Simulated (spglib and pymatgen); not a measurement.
**BaYMn2O6 in C2/m**

```cif
data_Ba4Mn8O24Y4
_chemical_formula_sum 'Ba4 Y4 Mn8 O24'
_space_group_name_H-M_alt 'C2/m'
_space_group_IT_number 12
_space_group_name_Hall '-C 2y'
_cell_length_a 7.94338
_cell_length_b 7.80130
_cell_length_c 7.85606
_cell_angle_alpha 90.000
_cell_angle_beta 90.521
_cell_angle_gamma 90.000
loop_
_atom_site_label
_atom_site_type_symbol
_atom_site_symmetry_multiplicity
_atom_site_Wyckoff_symbol
_atom_site_fract_x
_atom_site_fract_y
_atom_site_fract_z
_atom_site_occupancy
Ba1 Ba 4 i 0.25280 0.50000 0.00600 1
Y1 Y 4 i 0.23120 0.00000 0.49290 1
Mn1 Mn 8 j 0.00110 0.25180 0.74160 1
O1 O 4 i 0.03220 0.00000 0.24300 1
O2 O 4 h 0.50000 0.30640 0.50000 1
O3 O 4 g 0.00000 0.26860 0.00000 1
O4 O 4 i 0.46600 0.00000 0.30630 1
O5 O 8 j 0.24780 0.28090 0.28570 1
```

### Question
How many optical modes are there at Γ, of which symmetry, and which show in IR and Raman spectra?

### Answer
Point group 2/m, 20 atoms in the primitive cell, 60 modes. Γ = 16Ag + 14Bg + 12Au + 18Bu. Acoustic: Au + 2Bu. IR active: 11Au + 16Bu. Raman active: 16Ag + 14Bg. Silent: none. (Labels as in phonopy's character tables, standard setting.)

Coordinates from mp-555455 of the Materials Project (computed, not measured). Analysis: spglib and pymatgen, 0.01 Å.
